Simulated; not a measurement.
# (NaBr)2(CaSe)1 [001] superlattice, started as rocksalt type: from the cell to its phonons, part 3 of 3

Task: relax (NaBr)2(CaSe)1 [001] superlattice, started as rocksalt type, then find its harmonic phonons.

DFT PBEsol, scalar-relativistic, plane waves, PAW.

So far. Step 3 (Tight relaxation): The largest force component left is 0.23 meV/Å and the pressure is 0.000 GPa, within the tolerances set. The cell now holds 25.58 Å³/atom. The relaxed cell has a = 4.149, c = 17.832 Å (conventional setting).

The structure was built from a prototype and need not be the compound's stable phase.

**4. Linear response at the zone centre (continued)**

Without the LO-TO term. Patterns of degenerate modes are one choice out of their space. Modes at Γ, with each element's share of the kinetic energy:

| mode | frequency (cm⁻¹) | symmetry | Br % | Ca % | Na % | Se % |
| --- | --- | --- | --- | --- | --- | --- |
| 1 | 0.0 | acoustic | 49 | 12 | 14 | 24 |
| 2 | 0.0 | acoustic | 49 | 12 | 14 | 24 |
| 3 | 0.0 | acoustic | 49 | 12 | 14 | 24 |
| 4 | 51.0 | Eg | 78 | 0 | 22 | 0 |
| 5 | 51.0 | Eg | 78 | 0 | 22 | 0 |
| 6 | 59.7 | Eu | 29 | 20 | 7 | 43 |
| 7 | 59.7 | Eu | 29 | 20 | 7 | 43 |
| 8 | 107.3 | A2u | 48 | 2 | 12 | 38 |
| 9 | 108.8 | A1g | 99 | 0 | 1 | 0 |
| 10 | 151.3 | Eu | 22 | 0 | 78 | 0 |
| 11 | 151.3 | Eu | 22 | 0 | 78 | 0 |
| 12 | 153.8 | Eg | 22 | 0 | 78 | 0 |
| 13 | 153.8 | Eg | 22 | 0 | 78 | 0 |
| 14 | 157.3 | A2u | 2 | 42 | 20 | 35 |
| 15 | 162.2 | A1g | 1 | 0 | 99 | 0 |
| 16 | 165.5 | A2u | 0 | 43 | 53 | 3 |
| 17 | 177.3 | Eu | 0 | 67 | 1 | 32 |
| 18 | 177.3 | Eu | 0 | 67 | 1 | 32 |

Displacements in mode 4 (51.0 cm⁻¹), the largest set to 1:
```
Br1  0.00 -1.00  0.00
Br2  0.00  1.00  0.00
Ca3  0.00  0.00  0.00
Na4  0.00 -0.98  0.00
Na5  0.00  0.98  0.00
Se6  0.00  0.00  0.00
```

Displacements in mode 17 (177.3 cm⁻¹), the largest set to 1:
```
Br1  0.00  0.02  0.00
Br2  0.00  0.02  0.00
Ca3  0.00  1.00  0.00
Na4  0.00 -0.09  0.00
Na5  0.00 -0.09  0.00
Se6  0.00 -0.50  0.00
```

Optical modes at the zone centre, without and with the macroscopic field of the longitudinal modes; each column is sorted by frequency, so a row need not hold one and the same mode. Modes with and without the field, by row:

| rank among optical modes | no field (cm⁻¹) | q along (1, 0, 0) (cm⁻¹) | q along (0, 0, 1) (cm⁻¹) |
| --- | --- | --- | --- |
| 1 | 51 | 51 | 51 |
| 2 | 51 | 51 | 51 |
| 3 | 59.7 | 59.7 | 59.7 |
| 4 | 59.7 | 59.7 | 59.7 |
| 5 | 107.3 | 107.3 | 108.8 |
| 6 | 108.8 | 108.8 | 115.2 |
| 7 | 151.3 | 151.3 | 151.3 |
| 8 | 151.3 | 153.8 | 151.3 |
| 9 | 153.8 | 153.8 | 153.8 |
| 10 | 153.8 | 157.3 | 153.8 |
| 11 | 157.3 | 161.4 | 162.2 |
| 12 | 162.2 | 162.2 | 165.3 |
| 13 | 165.5 | 165.5 | 177.3 |
| 14 | 177.3 | 177.3 | 177.3 |
| 15 | 177.3 | 241.7 | 220.8 |

Born charge (rows field, columns displacement) (e), principal values of the symmetric part by kind of site:

| atom | atoms with these values | low | middle | high | mean |
| --- | --- | --- | --- | --- | --- |
| Br1 | 2 | -1.46 | -1.09 | -1.09 | -1.21 |
| Ca3 | 1 | 1.88 | 2.55 | 2.55 | 2.32 |
| Na4 | 2 | 1.09 | 1.09 | 1.19 | 1.12 |
| Se6 | 1 | -2.54 | -2.54 | -1.33 | -2.14 |

In full for Ca3:

```
2.55 0.00 0.00
0.00 2.55 0.00
0.00 0.00 1.88
```

High-frequency dielectric tensor:

```
4.00 0.00 0.00
0.00 4.00 0.00
0.00 0.00 3.58
```

Static dielectric tensor (ions relaxed, fixed cell):

```
8.47 0.00 0.00
0.00 8.47 0.00
0.00 0.00 8.11
```

Transverse modes. Infrared lines, with heights relative to the strongest:

| position (cm⁻¹) | relative intensity |
| --- | --- |
| 51 | 0.0 |
| 60 | 0.0 |
| 107 | 13 |
| 109 | 0.0 |
| 151 | 78 |
| 154 | 0.0 |
| 157 | 53 |
| 162 | 0.0 |
| 166 | 1.2 |
| 177 | 100 |

Activity x (w_L - w)^4 (n + 1)/w, 532 nm, 300 K; modes without the macroscopic field alone. Lines of the Raman spectrum (strongest = 100):

| position (cm⁻¹) | relative intensity |
| --- | --- |
| 51 | 8.9 |
| 60 | 0.0 |
| 107 | 0.0 |
| 109 | 17 |
| 151 | 0.0 |
| 154 | 3.3 |
| 157 | 0.0 |
| 162 | 100 |
| 166 | 0.0 |
| 177 | 0.0 |

Before it was imposed, the acoustic sum rule was missed by 6.1e-5 eV/Å² and the charge sum rule by 0.012 e. Small misses are needed for a sound result but don't prove that mesh and cutoff are converged. The lowest optical mode is real, 51.0 cm⁻¹.

**5. Isotope substitution, element Br, natural mass 79.904 amu**

An isotope changes the mass and not the force constants, so no new electronic calculation is needed; the shifts show which modes move this element.

The same force constants with the mass of Br changed from 79.904 to 80.916 u (phonopy, no LO-TO term). Both lists are sorted by frequency; levels can cross, so a row need not hold one and the same mode. Modes under 3 cm⁻¹ are left out. Isotope shifts, by row:

| q | rank | natural mass (cm⁻¹) | changed mass (cm⁻¹) |
| --- | --- | --- | --- |
| 0 0 0 | 4 | 50.97 | 50.72 |
| 0 0 0 | 5 | 50.97 | 50.72 |
| 0 0 0 | 6 | 59.72 | 59.61 |
| 0 0 0 | 7 | 59.72 | 59.61 |
| 0 0 0 | 8 | 107.3 | 107 |
| 0 0 0 | 9 | 108.8 | 108.1 |
| 0 0 0 | 10 | 151.3 | 151.1 |
| 0 0 0 | 11 | 151.3 | 151.1 |
| 0 0 0 | 12 | 153.8 | 153.6 |
| 0 0 0 | 13 | 153.8 | 153.6 |
| 0 0 0 | 14 | 157.3 | 157.3 |
| 0 0 0 | 15 | 162.2 | 162.2 |
| 0 0 0 | 16 | 165.5 | 165.5 |
| 0 0 0 | 17 | 177.3 | 177.3 |
| 0 0 0 | 18 | 177.3 | 177.3 |

A mode of this element alone would shift by -0.63 %. The highest zone-centre frequency without the field goes from 177.3 to 177.3 cm⁻¹ (+0.0 %). The product of the frequency ratios over all optical modes at Γ is 0.972; the product rule, (m/m′)^(3k/2) (M′/M)^(3/2) with k = 2 such atoms and M the mass of the cell, gives 0.972.

**6. Isotope substitution, element Ca, natural mass 40.078 amu**

The same for Ca, from 40.08 to 47.95 u.

A mode of this element alone would shift by -8.58 %. The highest zone-centre frequency without the field goes from 177.3 to 167.4 cm⁻¹ (-5.6 %). The product of the frequency ratios over all optical modes at Γ is 0.792; the product rule, (m/m′)^(3k/2) (M′/M)^(3/2) with k = 1 such atoms and M the mass of the cell, gives 0.792.

**7. Isotope substitution, element Se, natural mass 78.971 amu**

The same for Se, from 78.97 to 81.92 u.

A mode of this element alone would shift by -1.81 %. The highest zone-centre frequency without the field goes from 177.3 to 176.3 cm⁻¹ (-0.6 %). The product of the frequency ratios over all optical modes at Γ is 0.959; the product rule, (m/m′)^(3k/2) (M′/M)^(3/2) with k = 1 such atoms and M the mass of the cell, gives 0.959.

**8. Summary of results**

- space group after relaxation (within 0.01 Å): I4/mmm
- volume per atom: 25.6 Å³
- gap on the k-mesh: 2.74 eV
- highest optical mode at the zone centre (no LO-TO term): 177 cm⁻¹
- top of the zone-centre spectrum with the field: 242 cm⁻¹
- lowest optical zone-centre mode: 51.0 cm⁻¹
- mean high-frequency dielectric constant: 3.86
- mean static dielectric constant: 8.35
- largest Born charge (third of the trace): 2.32 e
- imaginary modes at Γ (the only wavevector solved): none

In words: The structure is stable against zone-centre distortions, since no mode there is imaginary; other wavevectors were not solved, so zone-boundary instabilities are untested. Without the field, the optical modes at Γ span 51 to 177 cm⁻¹. No dispersion was computed. The highest mode in this list at Γ, 177.3 cm⁻¹, has its largest share on Ca (67 % of the kinetic energy). With the macroscopic field of the longitudinal modes the top of the zone-centre spectrum lies at 242 cm⁻¹, against 177 cm⁻¹ without it. Lattice motion raises the mean dielectric constant from 3.862 to 8.348. The strongest infrared line is at 177 cm⁻¹. Averaged over orientations, the strongest Raman line at 532 nm and 300 K is at 162 cm⁻¹. The starting cell was built on a prototype and not taken from a measurement, so the phase need not exist. These are harmonic frequencies at zero temperature: anharmonic shifts, linewidths and thermal expansion are left out.

Wall times in the study that this comes from, which may hold more runs than are used here (PBEsol, Na2CaSeBr2, 6 atoms, cutoff 420 eV), all on 8 threads of AMD EPYC 7R13 (Zen 3), shared host:

| run | k-mesh | wall time |
| --- | --- | --- |
| SCF | 4×4×4 | 0.7 s |
| cell relaxation | 6×6×6 | 6.2 s |
| cell relaxation | 8×8×8 | 5.8 s |
| DFPT phonons and Raman tensors | 8×8×8 | 13 min |

[Logs are printed without paths, hosts, clocks, repeated set-up lines and the standing remarks that a program may print on its own settings, such as how far it seeks lower states.]

[Hosts, paths, dates, database ids (printed as entryN), source tags and the programs' standing remarks are cut or masked in the printed files.]
